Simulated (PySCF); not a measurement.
Gas-phase reaction: 4 CCl2 + C2H6 = 6 CHCl + 2 Cl

Computed with PySCF and rigid-rotor harmonic-oscillator thermochemistry at 1 bar. Table values come from the NASA 1993 polynomials. † marks an energy on the PBE0/def2-TZVP geometry and frequencies; other levels use their own. 6-31G* has spherical d functions here. Open shells (unrestricted): Cl (multiplicity 2, electronic degeneracy 6); the rest are closed-shell singlets. Spin-orbit splitting is ignored; it lowers the true energy and changes the entropy of Cl. B3LYP is the form with VWN-RPA correlation. For this reaction the table lies outside the span of B3LYP, CCSD(T), M06-2X, MP2, PBE0, r2SCAN, ωB97M-V, ωB97X-V in their largest bases here; which side is off was not settled. The harmonic model lacks anharmonicity and excited electronic states, which grow with temperature; levels with a mode under 35 cm⁻¹ are left out. Internal rotation in C2H6 is treated as a harmonic vibration of one conformer, which makes the entropy rough. The table's entry may be an old estimate for CCl2, CHCl (not checked at source).

```csv
level,"ΔH°(298 K), kJ",minus table,"ΔG°(2500 K), kJ"
table,1222.1,-,107.2
B3LYP/def2-TZVP†,1305.1,83.0,155.7
BLYP/def2-TZVP†,1309.5,87.4,160.1
HF/6-31G*,994.9,-227.2,-175.0
PBE0/def2-QZVP†,1393.2,171.1,243.8
ωB97M-V/def2-TZVP†,1341.8,119.7,192.4
```
